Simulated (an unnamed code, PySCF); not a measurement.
Stretching the Si1–Si2 bond in H4Si2 (SMILES [SiH2]=[SiH2]) (multiplicity 1 held, fragments rigid). Energies count from the point at 2.159 Å.
Geometry at that point (charge 0, multiplicity 1):
```xyz
6

Si    -1.063    -0.034     0.183
Si     1.063     0.034    -0.183
H     -1.879     1.172    -0.074
H     -1.802    -1.286    -0.083
H      1.879    -1.172     0.074
H      1.802     1.286     0.083
```

```csv
level,energy at R = 6.908 Å (kcal/mol),cost
R-HF/cc-pV(T+d)Z,62.42,-
U-HF/cc-pV(T+d)Z,53.24,-
R-PBE/cc-pV(T+d)Z,85.73,×1
U-PBE/cc-pV(T+d)Z,83.61,-
R-BP86/6-31G*,84.37,-
R-r2SCAN/cc-pV(T+d)Z,89.59,×2
U-r2SCAN/cc-pV(T+d)Z,82.09,-
U-B3LYP/6-31G*,75.69,-
R-B3LYP/cc-pV(T+d)Z,75.29,×1
R-wB97X-V/cc-pV(T+d)Z,77.76,×2
U-wB97X-V/cc-pV(T+d)Z,77.53,-
R-MP2/6-31G*,79.65,-
R-MP2/cc-pV(T+d)Z,80.43,-
U-MP2/cc-pV(T+d)Z,77.52,-
R-SCS-MP2/cc-pV(T+d)Z,75.01,-
U-CCSD/cc-pV(T+d)Z,71.90,-
U-CCSD(T)/cc-pV(T+d)Z,75.34,-
"FIC-NEVPT4(SD) on CASSCF(4,4)/cc-pV(T+d)Z",76.35,-
"FIC-MRCISD on CASSCF(4,4)/cc-pV(T+d)Z",72.13,-
"FIC-MRCISD+Q on CASSCF(4,4)/cc-pV(T+d)Z",74.89,-
```

The rows run from 53.24 (U-HF/cc-pV(T+d)Z) to 89.59 kcal/mol (R-r2SCAN/cc-pV(T+d)Z). In cc-pV(T+d)Z the value moves U-HF 53.24, U-MP2 77.52, U-CCSD 71.90, U-CCSD(T) 75.34, a shift of 22.09 from U-HF to U-CCSD(T). The 3 U-functionals in cc-pV(T+d)Z without D3 or D4 span 6.08, from U-wB97X-V to U-PBE.

R- and RO- levels are restricted; in cc, def2 and unpolarised 6-31G sets they are followed outwards from rest. Unrestricted levels (U-) break spin symmetry where that is lower. Active spaces are followed from a long bond inwards. Levels need not reach the same state.

Frozen-core correlation. Rows in 6-31G* carry no dispersion term and start afresh at each structure (6-31G* with six Cartesian d functions). MP2/6-31G* freezes PySCF's default core.

Doubts at one or more of the structures used: a restricted determinant that unrestricted orbitals would lower (R-HF/cc-pV(T+d)Z, R-PBE/cc-pV(T+d)Z, R-BP86/6-31G*, R-r2SCAN/cc-pV(T+d)Z, R-B3LYP/cc-pV(T+d)Z, R-wB97X-V/cc-pV(T+d)Z, R-MP2/6-31G*, R-MP2/cc-pV(T+d)Z, R-SCS-MP2/cc-pV(T+d)Z); a spin-contaminated determinant (U-HF/cc-pV(T+d)Z, U-PBE/cc-pV(T+d)Z, U-r2SCAN/cc-pV(T+d)Z, U-B3LYP/6-31G*, U-wB97X-V/cc-pV(T+d)Z, U-MP2/cc-pV(T+d)Z, U-CCSD/cc-pV(T+d)Z, U-CCSD(T)/cc-pV(T+d)Z); T1 above 0.05 (U-CCSD/cc-pV(T+d)Z, U-CCSD(T)/cc-pV(T+d)Z).

The values were computed with the unnamed code (Gaussian orbitals); PySCF for 6-31G* rows.

Costs are rough ratios of core time to R-PBE/cc-pV(T+d)Z (about 2.8 s over the structures, on one shared machine); a dash marks a level with no comparable run of its own.

The unnamed code is a first-principles code.
